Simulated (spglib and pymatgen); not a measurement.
Space group Pnma (No. 62); a = 6.8869 Å, b = 4.0146 Å, c = 5.2966 Å, α = β = γ = 90.00°

```json
[
 {"atom": "Lu", "site": "4c", "symmetry": ".m.", "x": "0.3202", "y": "0.2500", "z": "0.3679"},
 {"atom": "Ni", "site": "4c", "symmetry": ".m.", "x": "0.0355", "y": "0.7500", "z": "0.3740"}
]
```

Problem. Describe the stacking of atomic layers parallel to (010) and the surface mesh of an ideal cut.

Solution. Surface mesh 5.297 Å × 6.887 Å, angle 90.0°, area 36.48 Å². The stacking repeats (up to a lateral shift) every 4.015 Å. Layers (atoms within 0.1 Å grouped), per mesh:

| layer | height (Å) | atoms | gap to next (Å) |
|---|---|---|---|
| 1 | 0.00 | Lu2 Ni2 | 2.01 |
| 2 | 2.01 | Lu2 Ni2 | 2.01 |

The structure is the DFT-relaxed one (GGA, GGA+U or r2SCAN) of Materials Project entry mp-1078899. (spglib and pymatgen; tolerance 0.01 Å.)
